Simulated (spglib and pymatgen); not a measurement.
Space group Pmn2₁ (No. 31); a = 13.175 Å, b = 5.927 Å, c = 5.887 Å, α = 90.00°, β = 90.00°, γ = 90.00°

```csv
atom,site,symmetry,x,y,z
Pr,4b,1,0.1617,0.0174,0.0625
Pr,4b,1,0.3320,0.5136,0.0333
P,2a,m..,0.0000,0.5405,0.0059
Cl,2a,m..,0.0000,0.0562,0.4930
O,4b,1,0.2503,0.2429,0.7940
O,4b,1,0.2686,0.2421,0.3001
O,2a,m..,0.0000,0.8014,0.0450
O,4b,1,0.0951,0.4329,0.1156
O,2a,m..,0.5000,0.4997,0.2434
```

**Question.** Do the factor-group analysis of the Γ-point phonons.

**Answer.** Point group mm2, 28 atoms in the primitive cell, 84 modes. Γ = 23A1 + 19A2 + 19B1 + 23B2. Acoustic: A1 + B1 + B2. IR active: 22A1 + 18B1 + 22B2. Raman active: 22A1 + 19A2 + 18B1 + 22B2. Silent: none. (Labels as in phonopy's character tables, standard setting.)

Structure: Materials Project mp-1194001, relaxed with DFT. By spglib and pymatgen, symprec 0.01 Å.
